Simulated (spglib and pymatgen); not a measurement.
```cif
data_Mg8Pr8Si16
_chemical_formula_sum 'Pr8 Mg8 Si16'
_space_group_name_H-M_alt 'I41/amd :1'
_space_group_IT_number 141
_space_group_name_Hall 'I 4bw 2bw -1bw'
_cell_length_a 4.28513
_cell_length_b 4.28513
_cell_length_c 36.73163
_cell_angle_alpha 90.000
_cell_angle_beta 90.000
_cell_angle_gamma 90.000
loop_
_atom_site_label
_atom_site_type_symbol
_atom_site_symmetry_multiplicity
_atom_site_Wyckoff_symbol
_atom_site_fract_x
_atom_site_fract_y
_atom_site_fract_z
_atom_site_occupancy
Pr1 Pr 8 e 0.00000 0.00000 0.42254 1
Mg1 Mg 8 e 0.00000 0.00000 0.25001 1
Si1 Si 8 e 0.00000 0.00000 0.04783 1
Si2 Si 8 e 0.00000 0.00000 0.11073 1
```

Question: What layers does a cut along (001) meet, and what is the surface unit cell?

Answer: Surface mesh 4.285 Å × 4.285 Å, angle 90.0°, area 18.36 Å². The stacking repeats (up to a lateral shift) every 18.366 Å. Layers (atoms within 0.1 Å grouped), per mesh:

```tsv
layer	height (Å)	atoms	gap to next (Å)
1	0.00	Mg2	1.76
2	1.76	Si	1.09
3	2.85	Pr	1.22
4	4.07	Si	1.05
5	5.12	Si	1.22
6	6.34	Pr	1.09
7	7.43	Si	1.76
8	9.18	Mg2	1.76
9	10.94	Si	1.09
10	12.03	Pr	1.22
11	13.25	Si	1.05
12	14.30	Si	1.22
13	15.52	Pr	1.09
14	16.61	Si	1.76
```

Coordinates from mp-569384 of the Materials Project (computed, not measured). Worked out with spglib and pymatgen to 0.01 Å.
